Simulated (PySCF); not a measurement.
Nb(S)(Cl)2(Me) (CH₃Cl₂NbS), SMILES [CH3][Nb](=[S])([Cl])[Cl], multiplicity 1. Geometry optimised at PBE-D3(BJ)/def2-SVP. The multiplicity is an assumed one; no other spin state was optimised. The structure was generated by enumeration; whether it is a known compound was not checked. The def2 effective core potentials stand for the cores of Nb; spin–orbit coupling is left out.

Method: PBE-D3(BJ)/def2-SVP run with PySCF.

Harmonic wavenumbers (cm⁻¹): 95, 123, 130, 139, 157, 171, 383, 413, 493, 531, 543, 599, 1112, 1325, 1331, 2943, 3054, 3065. Rotational constants (GHz): 1.582, 1.327, 1.041; symmetry number 1.

Q: Work out the zero-point energy and the ideal-gas rigid-rotor harmonic-oscillator thermochemistry at 298.15 K and 1 atm.

A: ZPE = ½ Σ hcν = ½ × 16608 cm⁻¹ = 99.34 kJ/mol. H − E(el) = 123.61 kJ/mol. Entropy in J/(mol K): translation 175.49, rotation 122.91, vibration 90.83, total 389.23. G − E(el) = 7.57 kJ/mol. Cp = 115.33 J/(mol K). Modes under 150 cm⁻¹ make the vibrational entropy uncertain.
